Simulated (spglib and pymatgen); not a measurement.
**SrSi structure problem**

Space group Immm (No. 71); a = 4.819 Å, b = 12.966 Å, c = 18.015 Å, α = 90.00°, β = 90.00°, γ = 90.00°

```
atom  site  symmetry       x       y       z
----  ----  --------  ------  ------  ------
Sr      8l       m..  0.0000  0.1657  0.1883
Sr      4g       m2m  0.0000  0.2913  0.0000
Sr      2a       mmm  0.0000  0.0000  0.0000
Sr      4j       mm2  0.0000  0.5000  0.1690
Sr      2c       mmm  0.0000  0.0000  0.5000
Si      8l       m..  0.0000  0.1799  0.3711
Si      8l       m..  0.5000  0.1549  0.0681
Si      4j       mm2  0.5000  0.0000  0.1420
```

Q: List the spots of the zero-order Laue zone for the beam along [010].

A: one of each Friedel pair, out to 0.56 1/Å (kinematic intensities, thin crystal, no double diffraction; above 0.5 % of the strongest):

| hkl | g (1/Å) | d (Å) | I (%) |
|---|---|---|---|
| 002 | 0.111 | 9.008 | 2.7 |
| 103 | 0.266 | 3.758 | 2.5 |
| 1 0 -3 | 0.266 | 3.758 | 2.5 |
| 006 | 0.333 | 3.003 | 39 |
| 105 | 0.347 | 2.886 | 55 |
| 1 0 -5 | 0.347 | 2.886 | 55 |
| 200 | 0.415 | 2.409 | 100 |
| 202 | 0.430 | 2.328 | 0.5 |
| 2 0 -2 | 0.430 | 2.328 | 0.5 |
| 206 | 0.532 | 1.879 | 17 |
| 2 0 -6 | 0.532 | 1.879 | 17 |
| 0 0 10 | 0.555 | 1.802 | 4.0 |

Structure: Materials Project mp-570777, relaxed with DFT. Worked out with spglib and pymatgen to 0.01 Å.
